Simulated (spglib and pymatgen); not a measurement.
Film: SmFeSi, P4/nmm, origin choice 1 (No. 129), a = b = 4.0428 Å, c = 6.7709 Å, α = β = γ = 90.00°.

Substrate: GaAs, F-43m (No. 216), a = b = c = 5.7502 Å, α = β = γ = 90.00°; face (111).

Q: How well do low-index faces of SmFeSi match GaAs (111)? Give a small common cell within about 3 % in length and 1 % in angle.

A: Several could match; the one computed here: lattice matching after Zur and McGill, cells up to 250 Å², about 3 % in length and 1 % in angle, strain as put on the film; geometry alone, chemistry at the interface ignored.

| film face | film meshes | substrate meshes | area (Å²) | side 1 (Å) | side 2 (Å) | angle (°) | strain 1 (%) | strain 2 (%) |
|---|---|---|---|---|---|---|---|---|
| (001) | 7 | 8 | 114.5 | 4.07 | 28.17 | 90.0 | +0.6 | -0.5 |
| (100) | none | – | – | – | – | – | – | – |
| (110) | none | – | – | – | – | – | – | – |
| (101) | 7 | 16 | 229.1 | 4.07 | 56.34 | 90.0 | +0.6 | +2.1 |

GaAs: Structure: Materials Project mp-2534, relaxed with DFT.

Structure: Materials Project mp-1019100, relaxed with DFT. Worked out with spglib and pymatgen to 0.01 Å.
